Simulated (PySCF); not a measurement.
Gas-phase reaction: SnO + 2 NF₃ ⇌ SnF₂ + 2 F₂ + N₂O

Computed with PySCF (xtb for GFN2) and rigid-rotor harmonic-oscillator thermochemistry at 1 bar. † marks an energy on the PBE0/def2-TZVP geometry and frequencies; other levels use their own. All species are closed-shell singlets. Sn: scalar-relativistic def2 core potential, no spin-orbit coupling. The harmonic model lacks anharmonicity and excited electronic states, which grow with temperature; levels with a mode under 35 cm⁻¹ are left out.

ΔH° and ΔS° at 298 K: BLYP/def2-TZVP† -197 kJ, 154 J/K; GFN2-xTB -251 kJ, 161 J/K; PBE/def2-SVP -145 kJ, 151 J/K; PBE/def2-TZVP† -157 kJ, 154 J/K; PBE0/def2-SVP† -166 kJ, 154 J/K.

Q: With the heat capacities included, give log10 K (1 bar) at 800, 1000, 1200, 1800, 2000 K from BLYP/def2-TZVP†, GFN2-xTB, PBE/def2-SVP, PBE/def2-TZVP†, PBE0/def2-SVP†.

A: 
```
T (K)  BLYP/def2-TZVP†  GFN2-xTB  PBE/def2-SVP  PBE/def2-TZVP†  PBE0/def2-SVP†
-----  ---------------  --------  ------------  --------------  --------------
800               20.9      24.9          17.3            18.3            18.9
1000              18.4      21.6          15.4            16.3            16.7
1200              16.6      19.3          14.1            14.9            15.2
1800              13.6      15.6          11.9            12.5            12.7
2000              13.0      14.8          11.4            12.0            12.2
```
